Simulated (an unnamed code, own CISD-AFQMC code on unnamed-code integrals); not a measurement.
H2BO, SMILES `[BH-]O` (lower singlet; H–B–O–H torsion 180°) (charge -1, multiplicity 1). This singlet lies 0.67 eV below the relaxed triplet at the level frozen-core CCSD(T)/aug-cc-pVTZ // B3LYP-D3(BJ)/def2-TZVPD (unnamed code).

Z-matrix (Å, degrees):
```
B
O 1 1.4092
H 2 0.9558 1 106.34
H 1 1.2456 2 106.06 3 -179.98
```
Charge -1, spin multiplicity 1.

Frozen-core correlation energies in aug-cc-pVDZ at a geometry from B3LYP-D3(BJ)/def2-TZVPD, on an HF energy of -100.65821 Ha (<S^2> = 0.00, restricted and unstable towards unrestricted orbitals). Wave-function levels are from the unnamed code, the walk from an own CISD-AFQMC code on the unnamed code integrals (time step 0.005/Ha, trial state from CCSD amplitudes, largest double 0.07).

```json
[
 {"level": "MP2", "correlation energy (mHa)": "-306.3"},
 {"level": "CCSD", "correlation energy (mHa)": "-326.7"},
 {"level": "CCSD(T)", "correlation energy (mHa)": "-337.9"},
 {"level": "CCSDT(Q)", "correlation energy (mHa)": "-339.6"}
]
```

What correlation energy does phaseless AFQMC give, and where does it lie among these levels?

-339.6 ± 0.4 mHa (one standard error). AFQMC minus each level: MP2 -33.4 mHa, CCSD -12.9 mHa, CCSD(T) -1.8 mHa, CCSDT(Q) -0.0 mHa.
